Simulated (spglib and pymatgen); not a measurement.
Simulated powder pattern, Co Kα, λ = 1.79026 Å (kinematic, ideal powder, no thermal factors, no anomalous dispersion; the 14 strongest lines at most, above 1 %, up to 2θ = 90°):

| 2θ (°) | I/Imax (%) |
|---|---|
| 16.63 | 27 |
| 20.35 | 17 |
| 27.55 | 15 |
| 35.04 | 39 |
| 35.24 | 59 |
| 36.71 | 68 |
| 39.42 | 100 |
| 41.91 | 78 |
| 46.14 | 52 |
| 54.69 | 16 |
| 60.49 | 18 |
| 62.92 | 23 |
| 66.05 | 26 |
| 73.34 | 16 |

**Question.** To which candidate does the pattern belong?
A) K3ClO, Pnma (No. 62), a = 7.3120 Å, b = 10.2299 Å, c = 7.1619 Å, α = β = γ = 90.00°
B) K4Fe2O5, P2₁/c (No. 14), a = 6.3821 Å, b = 5.9391 Å, c = 10.0146 Å, α = γ = 90.00°, β = 104.12°
C) K2PbO2, P-1 (No. 2), a = 7.3273 Å, b = 7.5109 Å, c = 9.9760 Å, α = 84.72°, β = 69.93°, γ = 61.17°
D) FeBiO3, Pnma (No. 62), a = 5.6764 Å, b = 7.7967 Å, c = 5.4363 Å, α = β = γ = 90.00°

**Answer.** B, K4Fe2O5, P2₁/c (No. 14), a = 6.3821 Å, b = 5.9391 Å, c = 10.0146 Å, α = γ = 90.00°, β = 104.12°

Other candidates: FeBiO3, DFT-relaxed, Materials Project mp-645159; K2PbO2, DFT-relaxed, Materials Project mp-556517; K3ClO, DFT-relaxed, Materials Project mp-572291.

Coordinates from mp-553960 of the Materials Project (computed, not measured). By spglib and pymatgen, symprec 0.01 Å.
